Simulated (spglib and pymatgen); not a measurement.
Space group Fd-3m, origin choice 1 (No. 227); a = 6.895 Å, b = 6.895 Å, c = 6.895 Å, α = 90.00°, β = 90.00°, γ = 90.00°

| atom | site | symmetry | x | y | z |
|---|---|---|---|---|---|
| Sc | 8b | -43m | 0.5000 | 0.5000 | 0.5000 |
| Co | 16c | .-3m | 0.1250 | 0.1250 | 0.1250 |

All Sc atoms are moved by 0.15 Å along [111], the rest is kept.

What space group results, and how do the sites split?

Trigonal, point group 3m (order 6, from 48), Pearson symbol hR6. Geometry alone; nothing is said of energy. Sites in one of the equivalent settings:

Space group R3m, hexagonal axes (No. 160); a = b = 4.876 Å, c = 11.943 Å, α = β = 90.00°, γ = 120.00°

```tsv
atom	site	symmetry	x	y	z
Sc	3a	3m	0.0000	0.0000	0.4874
Sc	3a	3m	0.0000	0.0000	0.2374
Co	9b	.m	0.5000	0.5000	0.3750
Co	3a	3m	0.0000	0.0000	0.8750
```

Coordinates from mp-253 of the Materials Project (computed, not measured). (spglib and pymatgen; tolerance 0.01 Å.)
